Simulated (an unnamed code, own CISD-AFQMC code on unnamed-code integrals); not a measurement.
C2H2B, SMILES `[BH-]C#C` (excited singlet) (charge -1, multiplicity 1). This singlet is an excited state, 0.08 eV above the relaxed triplet at the level B3LYP/aug-cc-pVTZ // PBE0-D3(BJ)/def2-TZVPD (unnamed code).

Cartesian coordinates (Å):
```xyz
5

B     -1.2109    -0.2320     0.0621
C      0.0985     0.0710    -0.3624
C      1.3097     0.3107    -0.7502
H     -2.2215     0.3678     0.2673
H      2.0241    -0.5176    -0.8435
```
Charge -1, spin multiplicity 1.

Frozen-core correlation energies in aug-cc-pVDZ at a geometry from PBE0-D3(BJ)/def2-TZVPD, on an HF energy of -101.43664 Ha (<S^2> = 0.00, restricted and unstable towards unrestricted orbitals). Wave-function levels are from the unnamed code, the walk from an own CISD-AFQMC code on the unnamed code integrals (time step 0.005/Ha, trial state from CCSD amplitudes, largest double 0.06).

```
level    correlation energy (mHa)
-------  ------------------------
MP2                        -354.5
CCSD                       -380.9
CCSD(T)                    -402.3
```

Task: What correlation energy does phaseless AFQMC give, and where does it lie among these levels?

Result: -403.9 ± 0.4 mHa (one standard error). AFQMC minus each level: MP2 -49.4 mHa, CCSD -23.1 mHa, CCSD(T) -1.7 mHa.
